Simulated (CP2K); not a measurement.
Consider gamma-butyrolactone at its PBE geometry (Å).

```xyz
12

O     2.3717   -1.1504   -0.3146
C     1.2526   -0.7005   -0.2089
C     0.8180    0.7395    0.0374
C    -0.6531    0.6201    0.4407
C    -1.0722   -0.6936   -0.2358
O     0.1370   -1.5047   -0.3151
H     0.9537    1.2961   -0.9023
H     1.4690    1.2022    0.7866
H    -0.7468    0.5320    1.5311
H    -1.2726    1.4640    0.1152
H    -1.4408   -0.5358   -1.2606
H    -1.8166   -1.2689    0.3263
```

Method: CP2K XAS_TDP, all-electron GAPW, PBEh(45%), aug-cc-pVDZ, TDA, GW2X-corrected core level, no relativity.

Question: Where do the O K-edge lines lie, and how strong are they?

Leading lines: O1 532.40 eV and O6 535.22 eV. The leading line of an atom is its first one with 35 % of the strongest within 2.5 eV of its lowest line over the strength cut. Core ionisation energies at this level: O1 537.67 and O6 538.83 eV.

The first six lines of each atom with a strength over 0.0015:

```csv
atom,energy (eV),states,"strength, one atom",above the computed threshold
O1 (bonded to C),532.40,1,0.0393,
,537.60,1,0.0036,
,537.97,1,0.0019,yes
,539.11,1,0.0022,yes
,539.86,1,0.0024,yes
,540.40,1,0.0060,yes
O6 (bonded to 2 C),535.22,1,0.0178,
,536.61,1,0.0249,
,537.05,1,0.0054,
,537.83,1,0.0040,
,538.17,1,0.0102,
,539.07,1,0.0032,yes
```

Lines are vertical, at one geometry, with no vibrational structure. GW2X ionisation energies and lines can be off by 1 to 2 eV either way, and a good line position may hide errors that cancel. These values hold no scalar relativity, about 0.4 eV for O 1s. Rydberg lines, and the discretised continuum above threshold, depend on the basis and the box.

Run time: 30 s on 2 threads of Arm Neoverse V1, shared host (CP2K, core-level spectrum, PBEh(45%), all-electron, C4H6O2, 12 atoms, basis aug-cc-pVDZ).

[Banner, clock and machine lines of the logs are left out without a mark of their own.]

[Logs are printed without paths, hosts, clocks, repeated set-up lines and the standing remarks that a program may print on its own settings, such as how far it seeks lower states.]

[Hosts, paths, dates, database ids (printed as entryN), source tags and the programs' standing remarks are cut or masked in the printed files.]
